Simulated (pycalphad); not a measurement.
CALPHAD calculation (pycalphad, COST 507 light-alloy database (1999)), 1 atm. The data set is of 1999 and partly superseded.

# Al-79Li (at.%): equilibrium cooling sequence

```csv
T (°C),phases above,phases below
503.9,liquid,AL2LI3 + liquid
334.4,AL2LI3 + liquid,AL4LI9 + liquid
174.8,AL4LI9 + liquid,AL4LI9 + bcc
```

Changes were sought between steps of 25 K, so a narrower field can be missed.

Database names, with the compositions (at.%) that they take in these runs: AL2LI3: Li 60 Al 40; AL4LI9: Li 69 Al 31.
